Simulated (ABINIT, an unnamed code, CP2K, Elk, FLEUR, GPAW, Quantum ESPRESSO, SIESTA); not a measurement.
Code comparison for LiYSe₂ (R-3m, 4 atoms in the cell)

Self-consistent single point.

```
LiYSe2
1.0
    1.99394     1.15120     6.34032
   -1.99394     1.15120     6.34032
    0.00000    -2.30240     6.34032
Li Y Se
1 1 2
Direct
  0.50000   0.50000   0.50000
  0.00000   0.00000   0.00000
  0.75109   0.75109   0.75109
  0.24891   0.24891   0.24891
```

All programs got the same cell, k-point mesh and kind of occupations (some realise fixed ones as a very narrow smearing) (in the unnamed code's words: kpoints.mp_grid.grid = 5 5 5; scf.occupations.method = fixed); potentials, basis and cutoffs are each program's usual ones.

```csv
code,model,pressure (GPa),largest force (eV/Å),gap on the mesh (eV),k-points,cutoff
FLEUR,"PBEsol, all-electron FLAPW (FLEUR), scalar-relativistic valence",–,0.293,1.556,19,Kmax 4.5 1/bohr
Quantum ESPRESSO,"PBEsol, GBRV 1.5 ultrasoft (PBESOL) pseudopotentials",1.51,0.234,1.446,19,40 Ry
SIESTA,"GGA PBEsol, numerical atomic orbitals TZP, PseudoDojo PBEsol standard norm-conserving potentials (rewritten from UPF to PSML)",2.30,0.299,1.547,63,grid 300 Ry
unnamed code,"PBEsol, PAW files made with PBE",1.54,0.231,1.450,19,420 eV
GPAW,"PBEsol, GPAW PAW datasets PBEsol (made by gpaw-setup)",1.42,0.213,1.451,19,550 eV
ABINIT,"PBEsol, norm-conserving pseudopotentials (PseudoDojo nc-sr-04 PBEsol standard)",1.53,0.229,1.449,19,43 Ha
Elk,"PBEsol, all-electron FP-LAPW, Elk's shipped species files, APW+lo basis with extra local orbitals",–,–,1.450,19,rgkmax 7.5
CP2K,"PBEsol, GPW, DZVP-MOLOPT-SR-GTH basis, GTH-PBE potentials (GTH_POTENTIALS)",2.46,0.316,1.458,63,grid 500 Ry
```

A dash marks a value that a program does not give, or that is left out as unsure.

Gaps are read on the mesh. Another mesh or the band path gives a smaller gap, so these values are not converged in the mesh.

The spread over the programs that give each value: pressure within 1.04 GPa; largest force within 0.103 eV/Å; gap on the mesh within 0.110 eV.

The starting cell comes from a database of computed structures (which also holds hypothetical and non-ambient phases and stackings), without a prior relaxation at this level. Its lattice was rescaled by a random factor within 2.5 % of one. On the unnamed code's run: Another mesh or the band path of this cell gives a smaller gap, so this value is not converged in the mesh.

Why do the programs differ, and what cannot be compared?

Differences of this kind can come from the potentials, where these differ, and from what each basis and cutoff leave unconverged. The valence holds different numbers of electrons (FLEUR 44, Quantum ESPRESSO 26, SIESTA 46, the unnamed code 46, GPAW 24, ABINIT 46, CP2K 26). The zero of total energies and Fermi levels follows the potentials and each program's conventions, so they are not compared here. SIESTA and CP2K use small atom-centred bases, whose incompleteness enters pressures, forces and empty levels differently from a plane-wave cutoff. FLEUR and Elk treat all electrons, but the usual bases taken here (sphere radii, linearisation, local orbitals, empty states) were not tested for convergence, so the values are no reference for the others. The unnamed code's pressure is given at a fixed set of plane waves, as the other plane-wave codes print theirs. The programs reduce the same mesh by symmetry to different extents, which changes the work and not the result.

Keys are those of the unnamed code.
